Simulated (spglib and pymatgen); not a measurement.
The cell below is in an arbitrary setting: basis, origin, orientation and order of atoms are not standard.

```
CELL_PARAMETERS angstrom
     -5.97593     2.61858     4.93192
     -6.39868     6.07088    -2.47047
     -1.14235    -4.63084    -8.42097
ATOMIC_POSITIONS crystal
  Co 0.30684 0.77218 0.51267
  Co 0.63240 0.60940 0.06180
  Co 0.30684 0.77218 0.28537
  Co 0.98128 0.93496 0.73624
  Ga 0.30684 0.27218 0.39902
  Ga 0.30684 0.27218 0.89902
  Ho 0.30684 0.58478 0.07234
  Ho 0.66738 0.81131 0.57929
  Ho 0.70166 0.07477 0.83402
  Ho 0.30684 0.95958 0.72570
  Ho 0.30684 0.95958 0.07234
  Ho 0.91202 0.46959 0.96402
  Ho 0.94630 0.17185 0.21875
  Ho 0.66738 0.37251 0.57929
  Ho 0.94630 0.73305 0.21875
  Ho 0.70166 0.07477 0.35884
  Ho 0.30684 0.58478 0.72570
  Ho 0.91202 0.46959 0.43920
```

**Question.** Find the space group, the conventional cell and the occupied Wyckoff positions.

**Answer.** Orthorhombic, point group mmm, Pearson symbol oI36; the primitive cell holds 18 atoms. Sites, in one of the equivalent choices of origin:

Space group Immm (No. 71); a = 9.160 Å, b = 9.487 Å, c = 9.678 Å, α = 90.00°, β = 90.00°, γ = 90.00°

| atom | site | symmetry | x | y | z |
|---|---|---|---|---|---|
| Ho | 8l | m.. | 0.0000 | 0.3026 | 0.2624 |
| Ho | 8m | .m. | 0.1874 | 0.0000 | 0.3267 |
| Ho | 8n | ..m | 0.2194 | 0.1803 | 0.0000 |
| Ga | 2b | mmm | 0.5000 | 0.0000 | 0.0000 |
| Ga | 2d | mmm | 0.0000 | 0.5000 | 0.0000 |
| Co | 4i | mm2 | 0.0000 | 0.0000 | 0.1136 |
| Co | 4h | m2m | 0.0000 | 0.1628 | 0.5000 |

Coordinates from mp-11844 of the Materials Project (computed, not measured). Analysis: spglib and pymatgen, 0.01 Å.
